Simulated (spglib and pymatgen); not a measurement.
Space group I4/mmm (No. 139); a = b = 4.271 Å, c = 10.177 Å, α = β = γ = 90.00°

```csv
atom,site,symmetry,x,y,z
Gd,2a,4/mmm,0.0000,0.0000,0.0000
Si,4e,4mm,0.0000,0.0000,0.3871
Au,4d,-4m2,0.0000,0.5000,0.2500
```

**Question.** Describe the stacking of atomic layers parallel to (100) and the surface mesh of an ideal cut.

**Answer.** Surface mesh 4.271 Å × 10.177 Å, angle 90.0°, area 43.46 Å². The stacking repeats (up to a lateral shift) every 2.135 Å. Layers (atoms within 0.1 Å grouped), per mesh:

| layer | height (Å) | atoms | gap to next (Å) |
|---|---|---|---|
| 1 | 0.00 | Au2 Gd Si2 | 2.14 |

The structure is the DFT-relaxed one (GGA, GGA+U or r2SCAN) of Materials Project entry mp-22615. Worked out with spglib and pymatgen to 0.01 Å.
